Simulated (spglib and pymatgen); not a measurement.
# La$_{3}$Pb: one structure

Consider the following.

```
CELL_PARAMETERS angstrom
      5.07332     0.00000     0.00000
      0.00000     5.07332     0.00000
      0.00000     0.00000     5.07332
ATOMIC_POSITIONS crystal
  La 0.50000 0.50000 0.00000
  La 0.00000 0.50000 0.50000
  La 0.50000 0.00000 0.50000
  Pb 0.00000 0.00000 0.00000
```

Task: What is the symmetry of this crystal? Give space group, standard cell and sites.

Result: Cubic, point group m-3m, Pearson symbol cP4, Cu3Au type structure; the primitive cell holds 4 atoms. Sites, in one of the equivalent choices of origin:

Space group Pm-3m (No. 221); a = b = c = 5.0733 Å, α = β = γ = 90.00°

```
atom  site  symmetry       x       y       z
----  ----  --------  ------  ------  ------
La      3c    4/mm.m  0.0000  0.5000  0.5000
Pb      1a      m-3m  0.0000  0.0000  0.0000
```

Coordinates from mp-867883 of the Materials Project (computed, not measured). By spglib and pymatgen, symprec 0.01 Å.
